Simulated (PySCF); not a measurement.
Gas-phase reaction: 3 GeH2Cl2 ⇌ 2 GeHCl + GeCl4 + 2 H2

Method: PySCF energies (xtb for GFN2) plus ideal-gas RRHO corrections (1 bar). † marks an energy on the PBE0/def2-TZVP geometry and frequencies; other levels use their own. CCSD(T) freezes the core. All species are closed-shell singlets. Ge: all electrons, no relativistic terms. GeHCl: computed as isolated molecules; such fragments, hydroxides, amides, oligomers or adducts are transient or little studied in the gas. CCSD(T) isn't extrapolated to the basis-set limit.

```tsv
level	ΔH°(298 K), kJ
BLYP/def2-TZVP†	167
CCSD(T)/def2-SVP†	(withheld)
GFN2-xTB	105
M06-2X/def2-TZVP†	(withheld)
PBE0/def2-QZVP†	(withheld)
PBE0/def2-TZVP	262
r2SCAN/def2-TZVP†	262
ωB97M-V/def2-TZVP†	(withheld)
```

Q: Complete the blanks.

A: 
- CCSD(T)/def2-SVP†, ΔH°(298 K), kJ: 262
- M06-2X/def2-TZVP†, ΔH°(298 K), kJ: 242
- PBE0/def2-QZVP†, ΔH°(298 K), kJ: 263
- ωB97M-V/def2-TZVP†, ΔH°(298 K), kJ: 238
